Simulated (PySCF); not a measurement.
Gas-phase reaction: SnO + H₂O₂ → SnO₂ + H₂O

Computed with PySCF (xtb for GFN2) and rigid-rotor harmonic-oscillator thermochemistry at 1 bar. † marks an energy on the PBE0/def2-TZVP geometry and frequencies; other levels use their own. MP2 freezes the core. All species are closed-shell singlets. B3LYP is the form with VWN-RPA correlation. Sn: scalar-relativistic def2 core potential, no spin-orbit coupling. SnO₂: computed as isolated molecules; such fragments, hydroxides, amides, oligomers or adducts are transient or little studied in the gas. MP2 isn't extrapolated to the basis-set limit. Warning, point group unlike the PBE0 one: H₂O₂ (GFN2-xTB).

```
level               ΔH°(298 K), kJ
------------------  --------------
B3LYP/def2-TZVP†               ___
BLYP/def2-TZVP†                -90
GFN2-xTB                         1
MP2/def2-SVP†                  ___
PBE/def2-SVP                   -50
PBE/def2-TZVP†                 -97
PBE0/def2-SVP†                 ___
PBE0/def2-TZVP                 -85
LDA/def2-TZVP†                 ___
ωB97X-V/def2-TZVP†             -80
```

Fill in the missing entries.


- B3LYP/def2-TZVP†, ΔH°(298 K), kJ: -79
- MP2/def2-SVP†, ΔH°(298 K), kJ: -69
- PBE0/def2-SVP†, ΔH°(298 K), kJ: -34
- LDA/def2-TZVP†, ΔH°(298 K), kJ: -92
